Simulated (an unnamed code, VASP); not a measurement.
# Cross-check of TeMoWSeS2 (2H-WSTe under 2H-MoSSe, AA') between VASP and the unnamed code

One calculation is typed for both programs; each brings its own data sets. How far apart do they land? Of the first pair: The structure shown is the start of the unnamed-code relaxation below; VASP solves that cell, so the two are compared at the walk's first step.

Program: the unnamed code. Level of theory: plane waves, with VASP 6.6.1 beside it; PBE with D3(BJ). Results are calculated unless marked as measured.

### 1. The starting structure

The cell holds 6 atoms: 1 Te, 1 W, 2 S, 1 Se and 1 Mo. Its edges and angles: a = 3.308 Å, b = 3.307 Å, c = 51.357 Å, α = 90.0°, β = 90.0°, γ = 120.0°. Vacuum lies along c.

### 2. The unnamed code: relaxation, PBE with D3(BJ)

The unnamed code runs on its default PAW (the set named soft_2) files.

The two programs are compared at the cell with which this relaxation starts, whose forces are those of its first step.

input.yaml

```yaml
crystal:
  lattice:
    - [3.3075, 0.0, 0.0]
    - [-1.65375, 2.864379023, 0.0]
    - [0.0, 0.0, 51.3567215722]
  atoms:
    - { symbol: Te, position: [0.3333333333, 0.6666666667, 0.4011159468] }
    - { symbol: W, position: [0.0, 0.0, 0.4419310275] }
    - { symbol: S, position: [0.3333333333, 0.6666666667, 0.4734268358] }
    - { symbol: Se, position: [0.0, 0.0, 0.5328153619] }
    - { symbol: Mo, position: [0.3333333333, 0.6666666667, 0.5680283859] }
    - { symbol: S, position: [0.0, 0.0, 0.5988840532] }
  periodic: [true, true, false]
kpoints:
  mp_grid: { grid: [12, 12, 1] }
hamiltonian:
  xc: pbe
  dispersion: d3bj
scf:
  occupations: { method: fermi_dirac, width: 0.05 }
  convergence: { dr2_threshold: 1.0e-09 }
relax:
  f_tol: 0.004
  max_steps: 90
  cell: {}
output:
  write_potential: true
  write_density: true
  volumetric_format: npy
```

Started as:

```bash
$ dft run input.yaml --threads 2 --pin off --max-ram 4096MiB --backend cpu --events-out ev --progress --plain --runs-dir out
```

Numbers of over 12 decimals in the logs are rounded to 6 here.

What it wrote:

```text
Warning: relax.cell: scf.convergence.dr2_threshold = 1e-9 eV is looser than the 1.47676522317e-10 eV advised for a relaxation that steers and ends on the stress (1e-10 eV for each atom of the cell: 6, times the square of relax.cell.stress_2d_tol = 0.05 N/m over 20.2 Å (the atoms' height at the walk's start and 5 Å past either face), 2.481e-2 GPa, over a crystal's default 0.05). What an SCF threshold leaves in a stress goes as its square root, and in the free energy as the threshold itself, and one threshold admits the most on a small cell: [figures from the program's tests cut] Set scf.convergence.dr2_threshold to 1.47676522317e-10 eV or tighter. [rest of the remark cut]
Engine: dft, aarch64-unknown-linux-gnu
Pseudopotentials: kind: paw
Pseudopotential: Te, paw, valence charge 16, recommended cutoff 420 eV (normal), Te.paw
Pseudopotential: W, paw, valence charge 14, recommended cutoff 420 eV (normal), W.paw
Pseudopotential: S, paw, valence charge 6, recommended cutoff 420 eV (normal), S.paw
Pseudopotential: Se, paw, valence charge 16, recommended cutoff 420 eV (normal), Se.paw
Pseudopotential: Mo, paw, valence charge 14, recommended cutoff 420 eV (normal), Mo.paw
Functional definition: PBE
  parameter kappa = 0.804
  parameter beta = 0.066725
  exchange = pbe_x(kappa = kappa, mu = beta*pi^2/3)
  correlation = pbe_c(beta = beta)
Crystal: 6 atoms, lattice volume = 486.550 Å³
Basis set: ecut = 420 eV, 9663 PW (Γ), exchange–correlation on 48×48×720 points (8 copies of the dense FFT grid, shifted against one another)
Bands: 44, of which v1, the nominal top of the filled ones, is band 36 counted from 1 (35 counted from 0)
Symmetry: 6 space group operations
Space group: P3m1 (ITA 156), of the structure as read, at distance tolerance 7.9e-5 Å
k-points: 19 of 144 (time reversal used)
Non-local potential: Te, projectors of the file, l = 0: 2, l = 1: 2, l = 2: 2, l = 3: 2
Non-local potential: W, projectors of the file, l = 0: 3, l = 1: 2, l = 2: 2, l = 3: 1
Non-local potential: S, projectors of the file, l = 0: 2, l = 1: 2, l = 2: 2
Non-local potential: Se, projectors of the file, l = 0: 2, l = 1: 2, l = 2: 3, l = 3: 1
Non-local potential: Mo, projectors of the file, l = 0: 3, l = 1: 2, l = 2: 2, l = 3: 1
PAW form: soft (Blöchl's): semilocal exchange-correlation on the pseudo side does not see the compensation charge
PAW one-centre angular grid: Te, 590 points (default); XC on 64 Gauss nodes
PAW one-centre angular grid: W, 590 points (default); XC on 64 Gauss nodes
PAW one-centre angular grid: S, 110 points (default); XC on 64 Gauss nodes
PAW one-centre angular grid: Se, 590 points (default); XC on 64 Gauss nodes
PAW one-centre angular grid: Mo, 590 points (default); XC on 64 Gauss nodes
Initial density: superposition of atomic densities (neutral atoms: chi_scale 0, normalization atom), corrected by the library's trained network
Initial wavefunctions: pseudopotential atomic-orbital guess
Functional: x = pbe(κ = 0.804, μ = 0.219515), c = pbe(β = 0.066725)
SCF iter   1: F=—  HF=-29599.227787 eV  |F-HF|=—  |Δ(HF+E_count)|=         —  Δρ=3.07e-3  dr2=9.99e-2  ethr=1.77e-3  ⟨swp⟩=16.7  Hψ=5454  notcnv=0
preconditioner: auto → Resta (q_TF=auto, 1.984 Å⁻¹)  ε∞=2.8  [insulator: Δε(μ)=0.625 eV  Ē_g=7.439 eV  σ=0.050 eV  W_gap=1.00  n_scr=32 (ndim 8)  ℏωp=10.1 eV  f_vac=0.727  D(μ)=0.01/eV (n_scr^D=0)  ε∞_Penn≈2.8  vacuum switching on, ρ_ref=4.0e-3 e/Å³]
SCF iter   2: F=—  HF=-29599.244868 eV  |F-HF|=—  |Δ(HF+E_count)|=   1.71e-2  Δρ=2.46e-3  dr2=2.86e-1  ethr=1.39e-4  ⟨swp⟩=4.2  Hψ=2047  notcnv=0  defer=40
SCF iter   3: F=—  HF=-29599.228389 eV  |F-HF|=—  |Δ(HF+E_count)|=   1.65e-2  Δρ=1.28e-3  dr2=2.11e-2  ethr=1.39e-4  ⟨swp⟩=3.4  Hψ=1407  notcnv=0  defer=40
SCF iter   4: F=—  HF=-29599.229907 eV  |F-HF|=—  |Δ(HF+E_count)|=   1.52e-3  Δρ=5.84e-4  dr2=4.92e-3  ethr=2.93e-5  ⟨swp⟩=2.6  Hψ=1327  notcnv=0  defer=35
SCF iter   5: F=—  HF=-29599.229685 eV  |F-HF|=—  |Δ(HF+E_count)|=   2.22e-4  Δρ=1.84e-4  dr2=2.38e-4  ethr=6.84e-6  ⟨swp⟩=2.9  Hψ=1297  notcnv=0  defer=35
SCF iter   6: F=—  HF=-29599.229742 eV  |F-HF|=—  |Δ(HF+E_count)|=   5.71e-5  Δρ=9.17e-5  dr2=2.07e-4  ethr=3.30e-7  ⟨swp⟩=3.3  Hψ=1650  notcnv=0  defer=35
SCF iter   7: F=—  HF=-29599.229738 eV  |F-HF|=—  |Δ(HF+E_count)|=   3.62e-6  Δρ=4.27e-5  dr2=2.58e-5  ethr=2.87e-7  ⟨swp⟩=2.7  Hψ=1074  notcnv=0  defer=35
[...]
Crystal: 6 atoms, lattice volume = 476.135 Å³
iter 1 solved again at ethr=1.92e-6 eV; its pass at ethr=3.10e-3 eV (dr2=1.38e-3 eV) is discarded
SCF iter   1: F=—  HF=-29599.740765 eV  |F-HF|=—  |Δ(HF+E_count)|=         —  Δρ=5.99e-4  dr2=1.36e-3  ethr=1.92e-6  ⟨swp⟩=3.3  Hψ=5038  notcnv=0
preconditioner: auto → Resta (q_TF=auto, 1.991 Å⁻¹)  ε∞=2.6  [insulator: Δε(μ)=0.579 eV  Ē_g=7.954 eV  σ=0.050 eV  W_gap=0.99  n_scr=32 (ndim 8)  ℏωp=10.2 eV  f_vac=0.737  D(μ)=0.01/eV (n_scr^D=0)  ε∞_Penn≈2.6  vacuum switching on, ρ_ref=4.6e-3 e/Å³]
SCF iter   2: F=—  HF=-29599.740650 eV  |F-HF|=—  |Δ(HF+E_count)|=   1.15e-4  Δρ=2.90e-4  dr2=1.18e-3  ethr=1.89e-6  ⟨swp⟩=2.6  Hψ=1205  notcnv=0
[...]
SCF iter   9: F=—  HF=-29599.740422 eV  |F-HF|=—  |Δ(HF+E_count)|=   2.23e-8  Δρ=1.71e-6  dr2=3.35e-8  ethr=1.02e-10  ⟨swp⟩=3.6  Hψ=1712  notcnv=0
SCF iter  10: F=—  HF=-29599.740422 eV  |F-HF|=—  |Δ(HF+E_count)|=  6.98e-10  Δρ=5.15e-7  dr2=1.45e-9  ethr=4.65e-11  ⟨swp⟩=3.3  Hψ=1520  notcnv=0
SCF iter  11: F=-29599.740422 eV  HF=-29599.740422 eV  |F-HF|=8.88e-10  |Δ(HF+E_count)|=   3.29e-9  Δρ=2.17e-7  dr2=3.17e-10  ethr=1.39e-12  ⟨swp⟩=12.8  Hψ=6453  notcnv=0
SCF 6 converged in 11 iterations: F = -29599.740422 eV  dr2 = 3.17e-10
relax step   6: F+E_penalty+E_count = -29599.74042230 eV  Δ(F+E_penalty+E_count) = -1.130e-4 eV  max|allowed force component| = 1.669e-3 eV/Å  Δτ_max = 0.0064 Å  P = -0.029 N/m  Ω = 476.135 Å³  energy of the carried Pulay correction = +4.020e-4 eV  fix = [c, alpha, beta]  reactions: c -0.000 N/m  (11 SCF iters, accepted)
Initial wavefunctions: pseudopotential atomic-orbital guess (no wavefunctions were taken with the density)
iter 1 solved again at ethr=1.34e-7 eV; its pass at ethr=3.10e-3 eV (dr2=9.63e-5 eV) is discarded
SCF iter   1: F=—  HF=-29599.740121 eV  |F-HF|=—  |Δ(HF+E_count)|=         —  Δρ=1.59e-5  dr2=1.68e-7  ethr=1.34e-7  ⟨swp⟩=6.7  Hψ=9775  notcnv=0
preconditioner: auto → Resta (q_TF=auto, 1.991 Å⁻¹)  ε∞=2.6  [insulator: Δε(μ)=0.582 eV  Ē_g=7.954 eV  σ=0.050 eV  W_gap=0.99  n_scr=32 (ndim 8)  ℏωp=10.2 eV  f_vac=0.737  D(μ)=0.01/eV (n_scr^D=0)  ε∞_Penn≈2.6  vacuum switching on, ρ_ref=4.6e-3 e/Å³]
SCF iter   2: F=—  HF=-29599.739987 eV  |F-HF|=—  |Δ(HF+E_count)|=   1.34e-4  Δρ=8.12e-6  dr2=4.35e-8  ethr=2.34e-10  ⟨swp⟩=4.8  Hψ=2572  notcnv=0
SCF iter   3: F=—  HF=-29599.739987 eV  |F-HF|=—  |Δ(HF+E_count)|=   4.50e-8  Δρ=1.45e-6  dr2=2.56e-8  ethr=6.04e-11  ⟨swp⟩=3.1  Hψ=1726  notcnv=0
SCF iter   4: F=—  HF=-29599.739987 eV  |F-HF|=—  |Δ(HF+E_count)|=  5.97e-10  Δρ=8.01e-7  dr2=1.40e-8  ethr=3.56e-11  ⟨swp⟩=2.9  Hψ=1383  notcnv=0
SCF iter   5: F=—  HF=-29599.739987 eV  |F-HF|=—  |Δ(HF+E_count)|=  6.08e-10  Δρ=3.98e-7  dr2=1.63e-9  ethr=1.94e-11  ⟨swp⟩=1.9  Hψ=995  notcnv=0
SCF iter   6: F=-29599.739987 eV  HF=-29599.739987 eV  |F-HF|=3.13e-10  |Δ(HF+E_count)|=  5.46e-11  Δρ=1.52e-7  dr2=9.15e-11  ethr=1.39e-12  ⟨swp⟩=16.4  Hψ=6736  notcnv=0
SCF 7 converged in 6 iterations: F = -29599.739987 eV  dr2 = 9.15e-11
relax step   7: F+E_penalty+E_count = -29599.73998694 eV  Δ(F+E_penalty+E_count) = +4.354e-4 eV  max|allowed force component| = 1.675e-3 eV/Å  Δτ_max = 0.0000 Å  P = -0.025 N/m  Ω = 476.135 Å³  fix = [c, alpha, beta]  reactions: c -0.000 N/m  stress off target by 2.52e-2 N/m on what of the cell is left free  SCF on the basis re-selected at this cell (its energy is not comparable with the rows above)  (6 SCF iters)
basis re-selected at this cell: Δ(F+E_penalty+E_count) = +4.354e-4 eV, ΔP = +0.003 N/m vs the last step (what re-selecting the basis moved, of the pressure what is left beyond the Pulay correction that the steps carried, after the strain that the cell walked since its last selection, with what the two solves' SCF thresholds leave and, on support functions, any second-order correction that the steps lacked; it is no m [...]
SCF converged after 6 iterations
Free energy (F): -29599.739987 eV
Harris-Foulkes:  -29599.739987 eV  (|F-HF|=3.13e-10)
Internal energy: -29599.739861 eV  (E = F + TS)
E sigma→0 (E₀):  -29599.739924 eV
Entropy (-TS):   -0.000126 eV (-0.021 meV/atom)
Fermi energy:    -4.391903 eV
--- Per-component energies (eV) ---
  E_band       = -2103.305663
  E_kinetic    = 1408.416948
  E_local      = -456910.045175  (includes V_loc(G=0)·N_el)
  E_nonlocal   = -704.901803
  E_hartree    = 227695.900364
  E_xc         = -875.134722
  E_vxc        = -847.780113  (∫ρ·V_xc dr)
  E_paw        = -19538.600725  (= ΣΔE_a)
  E_vpaw       = -440.794390  (= ΣTr[D̂ρ^β])
  E_aug_tail   = -0.000805  (compensation charges beyond the density's cutoff)
  E_ewald      = 219327.049000
  E_disp       = -2.422943  (pairwise vdW)
  E_smearing   = -0.000126  (= −TS)
  E_closure    = -0.000000  (closes the sum)
  Σ components = -29599.739987   (vs F -29599.739987, Δ=0.00e0)
--- Forces (eV/Å), atoms counted from 1 ---
  atom   1  Te    -0.00000000    -0.00000000     0.00101587
  atom   2  W      0.00000000     0.00000000     0.00167546
  atom   3  S     -0.00000000     0.00000000    -0.00128397
  atom   4  Se     0.00000000     0.00000000    -0.00112836
  atom   5  Mo     0.00000000     0.00000000     0.00110965
  atom   6  S     -0.00000000     0.00000000    -0.00138597
  max |Σ_I F_I| component: 2.67e-6 eV/Å
--- 2D stress c σ (N/m, compression-positive) ---
       -0.025231       0.000000       0.000000
        0.000000      -0.025231      -0.000000
        0.000000      -0.000000      -0.000000
  P = ½ c Tr σ = -0.0252 N/m
--- Band table (eV; the first three rows and the last of 19) ---
  k-point 0: bands = [... 32 lower, -6.0337, -6.0337, -5.2130, -4.6234, -2.4990, -2.4990, -2.2152, -2.2152, ... 4 higher]
  k-point 1: bands = [... 32 lower, -6.1354, -6.1345, -5.2155, -4.7812, -2.5628, -2.4396, -2.3751, -2.1899, ... 4 higher]
  k-point 2: bands = [... 32 lower, -6.2827, -6.1558, -5.5068, -5.1519, -3.2044, -2.7767, -2.5435, -2.4395, ... 4 higher]
  k-point 18: bands = [... 32 lower, -7.4898, -6.9966, -5.6173, -5.0146, -3.7033, -3.5082, -3.0358, -2.0444, ... 4 higher]
  the weakly bound empty levels are not read free of the cell's end (no_gap_told)
--- Relaxed structure (6 steps of the walk, 5 accepted, 1 SCFs on fresh bases) ---
  F+E_penalty+E_count = -29599.73998694 eV   max|allowed force component| = 1.675e-3 eV/Å   (the final SCF, on the basis selected at the relaxed cell)
  cell:  # Å, volume = 476.1352 Å³
    - [3.271909, 0.0, 0]
    - [-1.635954, 2.833556, 0]
    - [0, 0, 51.3567215722]
  atoms:
    - { symbol: Te, position: [0.333333, 0.666667, 0.406715] }
    - { symbol: W, position: [0, -2.7755575615628914e-17, 0.444533] }
    - { symbol: S, position: [0.333333, 0.666667, 0.473884] }
    - { symbol: Se, position: [0, -2.7755575615628914e-17, 0.531942] }
    - { symbol: Mo, position: [0.333333, 0.666667, 0.564813] }
    - { symbol: S, position: [0, -2.7755575615628914e-17, 0.594314] }
```

The job ended after 3.3 min (2 threads of Arm Neoverse V1, shared host; peak memory 0.86 GiB).

The column dr2 measures how far the density is from self-consistency, as an energy; F and HF (Harris–Foulkes) agree once it is small.

[end of part 1 of 2]

[Lines on the potential files, build, host, timing and source positions are cut from VASP's logs without a mark.]

[Logs are printed without paths, hosts, clocks, repeated set-up lines and the standing remarks that a program may print on its own settings, such as how far it seeks lower states.]

[Hosts, paths, dates, database ids (printed as entryN), source tags and the programs' standing remarks are cut or masked in the printed files.]

[VASP runs that did not converge can be left out without a line of their own.]
